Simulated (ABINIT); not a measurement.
Worked example: dielectric-response calculation of BaF₂ (Fm-3m, 3 atoms in the cell) in ABINIT.

Level of theory: PBE, norm-conserving pseudopotentials (PseudoDojo nc-sr-05 PBE standard) (plane waves; ABINIT).

The input file:

```
# BaF2, PseudoDojo nc-sr-05 PBE standard
pp_dirpath "./"
pseudos "Ba.upf, F.upf"
acell 3*1.0
rprim
        -0.0000000000    5.8405765334    5.8405765334
         5.8405765334   -0.0000000000    5.8405765334
         5.8405765334    5.8405765334   -0.0000000000
natom 3
ntypat 2
znucl 56 9
typat 1 2 2
xcart
         0.0000000000    0.0000000000    0.0000000000
         2.9202882667    2.9202882667    2.9202882667
         8.7608648001    8.7608648001    8.7608648001
ecut 42
occopt 1
nband 12
kptopt 1
ngkpt 6 6 6
nshiftk 1
shiftk 0 0 0
istwfk *1
nstep 50
tolvrs1 1.0e-16
ndtset 3
prtwf1 1
getwfk2 1
iscf2 -3
kptopt2 2
nqpt2 1
qpt2 0 0 0
rfelfd2 2
tolwfr2 1.0e-20
prtwf2 1
getddk3 2
rfelfd3 3
getwfk3 1
kptopt3 2
nqpt3 1
qpt3 0 0 0
tolvrs3 1.0e-09
chneut 0
```

The program printed (abridged):

```
--- !BeginCycle
solver: {iscf: 7, nstep: 50, nline: 4, wfoptalg: 0, }
tolerances: {tolvrs: 1.00E-16, }
...

     iter   Etot(hartree)      deltaE(h)  residm     vres2
 ETOT  1  -77.215466091650    -7.722E+01 2.286E-01 7.168E+01
 ETOT  2  -77.555306351585    -3.398E-01 8.396E-04 1.297E+02
 ETOT  3  -77.565868748389    -1.056E-02 9.086E-05 4.134E+01
 ETOT  4  -77.559837915847     6.031E-03 8.198E-06 5.244E+01
 ETOT  5  -77.568275433454    -8.438E-03 1.026E-04 3.526E-01
   [... 10 lines left out ...]
 ETOT 16  -77.568313415177    -4.931E-12 5.771E-18 2.345E-12
 ETOT 17  -77.568313415173     4.064E-12 2.154E-18 1.078E-13
 ETOT 18  -77.568313415174    -1.435E-12 9.284E-20 2.026E-14
 ETOT 19  -77.568313415178    -4.107E-12 3.169E-20 4.769E-17
 At SCF step   19       vres2   =  4.77E-17 < tolvrs=  1.00E-16 =>converged.

 Cartesian components of stress tensor (hartree/bohr^3)
  sigma(1 1)= -5.57600475E-05  sigma(3 2)=  0.00000000E+00
  sigma(2 2)= -5.57600475E-05  sigma(3 1)=  0.00000000E+00
  sigma(3 3)= -5.57600475E-05  sigma(2 1)=  0.00000000E+00

 ----iterations are completed or convergence reached----

 reduced coordinates (array xred) for    3 atoms
       0.000000000000      0.000000000000      0.000000000000
       0.250000000000      0.250000000000      0.250000000000
       0.750000000000      0.750000000000      0.750000000000
 cartesian forces (eV/Angstrom) at end:
    1     -0.00000000000000    -0.00000000000000    -0.00000000000000
    2     -0.00000000000000    -0.00000000000000     0.00000000000000
   [... lines left out ...]
 Fermi (or HOMO) energy (hartree) =   0.03637   Average Vxc (hartree)=  -0.32748
total_energy        : -7.75683134151782E+01
-Cartesian components of stress tensor (GPa)         [Pressure=  1.6405E+00 GPa]
 Unit cell volume ucvol=  3.9847140E+02 bohr^3
  WARNING : still subject to testing - especially symmetries.
 Unit cell volume ucvol=  3.9847140E+02 bohr^3
   [... lines left out ...]

   1    1   2    5        -0.0000000000         0.0000000000
   2    1   2    5         2.6058898284         0.0000000000
   3    1   2    5         0.0000000000         0.0000000000
   [... 6 lines left out ...]

   1    1   3    5         0.0000000000         0.0000000000
   2    1   3    5        -0.0000000000         0.0000000000
   3    1   3    5         2.6058898284         0.0000000000
   [... 6 lines left out ...]

 Calculation completed.
```

The run converged in 19 iterations. 

Summary of the result:
- Free energy E − TS: -2110.74 eV
- Fermi level (on the code's own zero): 0.99 eV
- Pressure: 1.64 GPa
- ε∞ at this k-point mesh, which may be far from converged in small-gap cells (xx, yy, zz): 2.36, 2.36, 2.36
- Born charges at this mesh (mean of the diagonal, e): Ba 2.61, F -1.30, F -1.30

The starting cell has typed, rounded lattice constants, without a prior relaxation at this level. Its lattice was rescaled by up to half a per cent.

Cost on one core of a shared machine: roughly 30 min.
